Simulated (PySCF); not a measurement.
Gas-phase reaction: 4 CH3SiH3 + C4H8 (isobutene) → 4 (CH3)2SiH2

Computed with PySCF and rigid-rotor harmonic-oscillator thermochemistry at 1 bar. † marks an energy on the PBE0/def2-TZVP geometry and frequencies; other levels use their own. 6-31G* has spherical d functions here. All species are closed-shell singlets.

PBE/def2-SVP gives ΔH°(298 K) = -202 kJ.

Q: What do HF/6-31G*, BLYP/def2-TZVP†, ωB97X-V/def2-TZVP† give?

A: HF/6-31G*: -183 kJ; BLYP/def2-TZVP†: -184 kJ; ωB97X-V/def2-TZVP†: -229 kJ. For scale, ΔH°(298 K) is -202 kJ at this level, -231 kJ at ωB97M-V/def2-TZVP†, and runs from -247 to 2 kJ over the 19 levels computed († marks an energy on the PBE0/def2-TZVP geometry).
